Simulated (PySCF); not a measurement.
C4H7FO, SMILES C1[C@H](F)C[C@@H]1O. Coordinates come from a PBE-D3(BJ)/def2-SVP optimisation. The structure was generated by enumeration; whether it is a known compound was not checked. One conformer was computed; it need not be the lowest.

Computed with PBE-D3(BJ)/def2-SVP run with PySCF.

Harmonic wavenumbers (cm⁻¹): 106, 267, 320, 419, 423, 462, 559, 770, 789, 892, 943, 986, 1031, 1045, 1083, 1144, 1163, 1169, 1201, 1218, 1235, 1284, 1346, 1377, 1381, 1431, 2920, 2980, 3000, 3009, 3076, 3082, 3704. Rotational constants (GHz): 8.578, 2.259, 2.057; symmetry number 1.

Q: Work out the zero-point energy and the ideal-gas rigid-rotor harmonic-oscillator thermochemistry at 298.15 K and 1 atm.

A: ZPE = ½ Σ hcν = ½ × 45812 cm⁻¹ = 65.49 kcal/mol. H − E(el) = 69.84 kcal/mol. Entropy in cal/(mol K): translation 39.41, rotation 26.49, vibration 10.73, total 76.63. G − E(el) = 46.99 kcal/mol. Cp = 24.15 cal/(mol K). Modes under 150 cm⁻¹ make the vibrational entropy uncertain.
